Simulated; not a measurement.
Diatomic NaMg, multiplicity 2 (lowest of 2S+1 = 2, 4 at CCSD(T)/def2-TZVPP on PBE0 minima; our sources give no spin for the ground state, which may be another).

D_e counts from the fitted minimum to each atom's lowest state at the same level, without counterpoise.

Correlated levels freeze the inner cores; with def2 sets outer-core shells near the valence are correlated too.

The values were computed with an electronic-structure code (Gaussian orbitals). Values without a source in brackets are computed.

Q: What is the computed bond energy D_e (BHLYP/def2-TZVPP)?

A: 1.9 kcal/mol

Q: Give the bond energy D_e at the level CCSD(T)/def2-QZVPP.

A: 3.0 kcal/mol

Q: Give the bond energy D_e at the level r2SCAN/def2-TZVPP.

A: 5.9 kcal/mol

The program is a code for electronic structure.
